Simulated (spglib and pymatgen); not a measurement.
Simulated powder pattern, Cu Kα, λ = 1.54184 Å (kinematic, ideal powder, no thermal factors, no anomalous dispersion; the 14 strongest lines at most, above 1 %, up to 2θ = 90°):

| 2θ (°) | I/Imax (%) |
|---|---|
| 19.65 | 17 |
| 21.54 | 51 |
| 23.30 | 26 |
| 34.38 | 71 |
| 37.79 | 100 |
| 52.85 | 16 |
| 61.60 | 14 |
| 63.08 | 18 |
| 63.10 | 16 |
| 66.80 | 19 |
| 70.38 | 10 |
| 71.09 | 16 |
| 71.79 | 8.9 |
| 74.56 | 15 |

Problem. To which candidate does the pattern belong?
A. Mg(BC)2, Pnnm (No. 58), a = 4.6148 Å, b = 7.1789 Å, c = 2.7653 Å, α = β = γ = 90.00°
B. Be(B6C)2, R-3m, hexagonal axes (No. 166), a = b = 5.6019 Å, c = 12.3750 Å, α = β = 90.00°, γ = 120.00°
C. Ca(BC)2, I4/mcm (No. 140), a = b = 5.3482 Å, c = 7.4078 Å, α = β = γ = 90.00°
D. Ho2B4C, Immm (No. 71), a = 3.2606 Å, b = 6.5707 Å, c = 7.4697 Å, α = β = γ = 90.00°

Solution. B, Be(B6C)2, R-3m, hexagonal axes (No. 166), a = b = 5.6019 Å, c = 12.3750 Å, α = β = 90.00°, γ = 120.00°

Other candidates: Ho2B4C, DFT-relaxed, Materials Project mp-1025183; Ca(BC)2, DFT-relaxed, Materials Project mp-10289; Mg(BC)2, DFT-relaxed, Materials Project mp-1079629.

The structure is the DFT-relaxed one (GGA, GGA+U or r2SCAN) of Materials Project entry mp-1104026. By spglib and pymatgen, symprec 0.01 Å.
